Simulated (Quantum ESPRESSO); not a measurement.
A user runs Quantum ESPRESSO on LaYMg₆ (Amm2, 8 atoms in the cell) and asks whether the run is sound. The aim is a self-consistent single point with DFT, PBEsol, plane waves, GBRV 1.5 ultrasoft (PBESOL) pseudopotentials.

Cell that was meant: a = 5.2357 Å, b = 6.6963 Å, c = 6.6963 Å, α = 63.27°, β = 90.00°, γ = 90.00°.

Part of the input:

```fortran
Mg    4.947019535    3.032942452    7.363819629
Mg    4.947019535   -3.032942452    7.363819629
Mg    4.947019535    0.000000000    1.756594417
K_POINTS gamma
CELL_PARAMETERS angstrom
   5.235700000     0.000000000     0.000000000
   0.000000000     3.512110000     5.701360000
```

Log, with long lists cut:

```
     gamma-point specific algorithms are used
     Message from routine setup:
   [... lines left out ...]

     number of k points=     1  Gaussian smearing, width (Ry)=  0.0200
                       cart. coord. in units 2pi/alat
        k(    1) = (   0.0000000   0.0000000   0.0000000), wk =   2.0000000

     Dense  grid:    68387 G-vectors     FFT dimensions: (  60,  75,  75)

     Smooth grid:    24182 G-vectors     FFT dimensions: (  40,  54,  54)

     Initial potential from superposition of free atoms

     starting charge      80.1651, renormalised to      82.0000

     negative rho (up, down):  7.847E-02 0.000E+00
     Self-consistent Calculation

     iteration #  1     ecut=    40.00 Ry     beta= 0.40

     negative rho (up, down):  5.314E-02 0.000E+00

     total energy              =    -945.03949846 Ry
     estimated scf accuracy    <       1.36592823 Ry

     iteration #  2     ecut=    40.00 Ry     beta= 0.40

     negative rho (up, down):  5.666E-02 0.000E+00

     total energy              =    -945.31794402 Ry
     estimated scf accuracy    <       1.53497823 Ry

     iteration #  3     ecut=    40.00 Ry     beta= 0.40

     negative rho (up, down):  5.994E-02 0.000E+00

     total energy              =    -945.43133048 Ry
     estimated scf accuracy    <       0.25275654 Ry

   [... 12 blocks of this kind left out ...]

     iteration # 16     ecut=    40.00 Ry     beta= 0.40

     negative rho (up, down):  5.813E-02 0.000E+00

     total energy              =    -945.45874613 Ry
     estimated scf accuracy    <          2.0E-10 Ry

     iteration # 17     ecut=    40.00 Ry     beta= 0.40

     negative rho (up, down):  5.813E-02 0.000E+00
     End of self-consistent calculation

     the Fermi energy is     6.9329 ev

!    total energy              =    -945.45874613 Ry
     estimated scf accuracy    <          4.1E-11 Ry
     smearing contrib. (-TS)   =      -0.03212192 Ry
     internal energy E=F+TS    =    -945.42662421 Ry

     convergence has been achieved in  17 iterations

     negative rho (up, down):  5.813E-02 0.000E+00

     Forces acting on atoms (cartesian axes, Ry/au):

     atom    1 type  1   force =     0.00000000    0.00000000    0.00447856
     atom    2 type  2   force =     0.00000000    0.00000000   -0.00070006
     atom    3 type  3   force =     0.00000000   -0.01136600   -0.00472865
     atom    4 type  3   force =     0.00000000    0.01136600   -0.00472865
   [... lines left out ...]
     Total force =     0.023562     Total SCF correction =     0.000017
   [... lines left out ...]

     negative rho (up, down):  5.813E-02 0.000E+00
          total   stress  (Ry/bohr**3)                   (kbar)     P=        7.04
  -0.00003293   0.00000000   0.00000000           -4.84        0.00        0.00
   0.00000000  -0.00003399  -0.00000000            0.00       -5.00       -0.00
   0.00000000   0.00000000   0.00021050            0.00        0.00       30.97

   JOB DONE.
```

**Question.** Is this run sound? If not, what is wrong?

**Answer.** The run is not sound. The fault is a single k-point for a small metallic cell. One k-point cannot sample the Fermi surface of a small cell. To fix it, use a converged k-point mesh. The run converged in 17 iterations without an error; against the sound input the free energy goes up by 236 meV/atom, the pressure goes from -0.95 to 0.70 GPa and the largest force goes from 0.073 to 0.317 eV/Å.

The sound input it was made from differs as follows (other fixes are possible):
```diff
-K_POINTS gamma
+K_POINTS automatic
+4 3 3  0 0 0
```

With that input, the run converged in 15 iterations: free energy E − TS -12865.5099 eV; Fermi level (on the code's own zero) 6.77 eV; pressure -0.95 GPa; largest force (vector length) 0.073 eV/Å (DFT, PBEsol, plane waves, GBRV 1.5 ultrasoft (PBESOL) pseudopotentials).

On the sound input: the starting cell comes from a database of computed structures (which also holds hypothetical and non-ambient phases and stackings), without a prior relaxation at this level.
